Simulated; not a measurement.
Defect: Cs vacancy in Cs2HfF6 (P-3m1), charge state -1. Calculation: PBE, PAW (plane waves to 420 eV).

72-site cell at the relaxed PBE lattice, the Γ point alone, smearing 0.01 eV, spin-restricted, no finite-size correction. Static, classical nuclei. Spin-orbit coupling is left out. The charge state is imposed; whether it is stable for some Fermi level was not computed. Forms of the defect that were not tried may lie lower.

One image of a converged migration path:

```xyz
71
Lattice="13.0098 0.0000 0.0000 -6.5049 11.2668 0.0000 0.0000 0.0000 10.3446" Properties=species:S:1:pos:R:3 pbc="T T T"
Cs    -0.0100     3.7931     8.9507
Cs    -3.3053     9.4006     3.5792
Cs    -3.0306     9.2753     8.6014
Cs     6.4927     3.5664     3.4766
Cs     6.4965     3.7369     8.8057
Cs     3.2889     9.4020     3.5787
Cs     3.0160     9.2748     8.6016
Cs     3.0432     1.9620     1.7499
Cs     3.3142     1.8561     6.8020
Cs    -0.0089     7.5243     1.3903
Cs    -0.0106     4.9984     4.7436
Cs     9.9463     1.9620     1.7502
Cs     9.6789     1.8549     6.8023
Cs     6.4957     7.5294     1.5737
Cs     6.5008     7.7088     6.9207
Hf    -0.0107    -0.0226    -0.0250
Hf    -0.0078     0.1478     5.2273
Hf    -3.2896     5.6277     0.0250
Hf    -3.6536     5.6537     5.2098
Hf     6.4959     0.0247     0.0496
Hf     6.4961    -0.1506     5.1358
Hf     3.2708     5.6263     0.0234
Hf     3.6375     5.6560     5.2105
F      5.0606     0.7234     3.9931
F      5.0517     0.8149     9.2168
F      2.2377     6.5159     4.0209
F      1.8063     6.4310     9.2476
F     11.4990     0.9208     4.1266
F     11.5436     0.8143     9.1947
F      7.9409     6.4558     4.0391
F      8.2666     6.4460     9.2285
F     -1.8267     4.8238     1.1634
F     -2.2550     4.7994     6.4058
F     -5.0710    10.4482     1.1496
F     -5.0797    10.5592     6.3765
F      4.7271     4.8043     1.1601
F      5.0545     4.8041     6.3422
F      1.4483    10.4568     1.1744
F      1.5042    10.3696     6.2370
F      3.5485     3.9442     4.1275
F      3.2622     3.9069     9.2964
F     -0.0114     9.4499     3.9985
F     -0.0083     9.5739     9.3300
F      9.4292     3.9398     4.1294
F      9.7219     3.9103     9.2949
F      6.4939     9.7279     4.1121
F      6.4864     9.5192     9.2731
F     -0.0066     1.6930     1.0465
F     -0.0027     1.8606     6.3230
F     -3.2866     7.3456     1.0974
F     -3.6271     7.3630     6.2758
F      6.4945     1.7468     1.1009
F      6.4978     1.5454     6.2534
F      3.2748     7.3458     1.0936
F      3.6243     7.3652     6.2765
F      1.4991     0.9136     4.1258
F      1.4489     0.8059     9.1944
F     -2.2560     6.5064     4.0134
F     -1.8214     6.4282     9.2504
F      7.9321     0.7206     3.9928
F      7.9443     0.8137     9.2214
F      5.0518     6.4504     4.0336
F      4.7279     6.4360     9.2259
F      1.8040     4.8310     1.1634
F      2.2383     4.8097     6.4108
F     -1.4709    10.4598     1.1710
F     -1.5231    10.3727     6.2374
F      8.2600     4.8103     1.1596
F      7.9380     4.8154     6.3504
F      5.0465    10.4569     1.1522
F      5.0611    10.5647     6.3759
```
Cell charge -1.

Problem. Which atoms (counted from 1) feel the largest forces?

Solution. 
| atom | element | Fx | Fy | Fz (eV/Å) |
|---|---|---|---|---|
| 11 | Cs | 0.03 | -0.49 | -0.34 |
| 26 | F | -0.05 | 0.02 | 0.04 |
| 58 | F | 0.05 | 0.02 | 0.04 |
